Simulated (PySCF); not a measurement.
Ligand exchange on a metal centre used in film growth or etching (Nb Cl-OH). Isolated molecules, 0 K electronic values unless said otherwise. One relaxed conformer stands for each flexible species; it need not be the lowest.

Calculation: PySCF with PBE-D3(BJ)/def2-TZVP // BP86-D3(BJ)/def2-SVP. 

```tsv
species	charge on the central atom (Mulliken) (e)	HOMO–LUMO gap (eV)	LUMO (eV)	mean distance from the central atom to its bonded neighbours (Å)
0 of 5 Cl replaced by OH ([Nb(Cl)5])	(withheld)	2.82	-5.03	(withheld)
2 of 5 Cl replaced by OH ([Nb(Cl)3(OH)2])	1.50	(withheld)	-3.46	2.144
3 of 5 Cl replaced by OH ([Nb(Cl)2(OH)3])	(withheld)	3.85	-3.21	2.085
4 of 5 Cl replaced by OH	1.59	3.72	(withheld)	2.012
5 of 5 Cl replaced by OH ([Nb(OH)5])	1.66	4.42	-2.52	1.929
```

What belongs in the gaps?


- 0 of 5 Cl replaced by OH ([Nb(Cl)5]), charge on the central atom (Mulliken) (e): 1.11
- 0 of 5 Cl replaced by OH ([Nb(Cl)5]), mean distance from the central atom to its bonded neighbours (Å): 2.310
- 2 of 5 Cl replaced by OH ([Nb(Cl)3(OH)2]), HOMO–LUMO gap (eV): 3.93
- 3 of 5 Cl replaced by OH ([Nb(Cl)2(OH)3]), charge on the central atom (Mulliken) (e): 1.48
- 4 of 5 Cl replaced by OH, LUMO (eV): -3.25
